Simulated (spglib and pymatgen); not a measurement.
Space group P4/mbm (No. 127); a = b = 9.3828 Å, c = 3.0760 Å, α = β = γ = 90.00°

```json
[
 {"atom": "Sc", "site": "4g", "symmetry": "m.2m", "x": "0.3241", "y": "0.1759", "z": "0.0000"},
 {"atom": "Cr", "site": "2a", "symmetry": "4/m..", "x": "0.0000", "y": "0.0000", "z": "0.0000"},
 {"atom": "B", "site": "4g", "symmetry": "m.2m", "x": "0.1227", "y": "0.3773", "z": "0.0000"},
 {"atom": "Rh", "site": "8j", "symmetry": "m..", "x": "0.0707", "y": "0.2186", "z": "0.5000"},
 {"atom": "Rh", "site": "2c", "symmetry": "m.mm", "x": "0.0000", "y": "0.5000", "z": "0.5000"}
]
```

All B atoms are moved by 0.15 Å along [010], the rest is kept.

### Question
Give the symmetry of the changed crystal and its independent sites.

### Answer
Orthorhombic, point group mm2 (order 4, from 16), Pearson symbol oP20. Geometry alone; nothing is said of energy. Sites in one of the equivalent settings:

Space group Pmc2₁ (No. 26); a = 3.076 Å, b = c = 9.383 Å, α = β = γ = 90.00°

```
atom  site  symmetry       x       y       z
----  ----  --------  ------  ------  ------
Sc      2a       m..  0.0000  0.5741  0.3241
Sc      2a       m..  0.0000  0.0741  0.1759
Cr      2a       m..  0.0000  0.7500  0.0000
B       2a       m..  0.0000  0.3727  0.1386
B       2a       m..  0.0000  0.1273  0.8933
Rh      2b       m..  0.5000  0.1793  0.7186
Rh      2b       m..  0.5000  0.3207  0.2814
Rh      2b       m..  0.5000  0.5314  0.0707
Rh      2b       m..  0.5000  0.0314  0.4293
Rh      2b       m..  0.5000  0.7500  0.5000
```

Coordinates from mp-542021 of the Materials Project (computed, not measured). Analysis: spglib and pymatgen, 0.01 Å.
